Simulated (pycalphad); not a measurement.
Computed with pycalphad from the COST 507 light-alloy database (1999), at 1 atm. These are 1990s assessments: newer ones move some temperatures and phases. Phase fractions are per mole of atoms.

Compare equilibrium and Scheil-Gulliver solidification of Al-2.459Zn-28.07Sn (wt.%).

Both start at the liquidus, 889 K. In full equilibrium the last liquid goes at 493 K (range 396 K), and at 480 K the alloy holds FCC_A1 + BCT_A5. With no diffusion in the solid (Scheil-Gulliver, steps of 2 K) the liquid lasts to an invariant point at 471 K (range 418 K), where the last 0.05 of it freezes; the solid then holds FCC_A1 0.91, BCT_A5 0.08, HCP_ZN 0.01.

```
last step ahead of the change, T (K)  liquid left there  liquid composition there (wt.%)   solids forming below it
------------------------------------  -----------------  -------------------------------  ------------------------
889                                                1.00                  2.5 Zn, 28.1 Sn                    FCC_A1
484                                                0.09                  4.3 Zn, 95.3 Sn           BCT_A5 + FCC_A1
471                                                0.05                  7.9 Zn, 91.8 Sn  BCT_A5 + FCC_A1 + HCP_ZN
```
Solids once formed stay as they are in this model, so peritectic reactions do not proceed; the changes are located to one step.

FCC_A1 is fcc; HCP_ZN is hcp (Zn); BCT_A5 is bct (Sn).
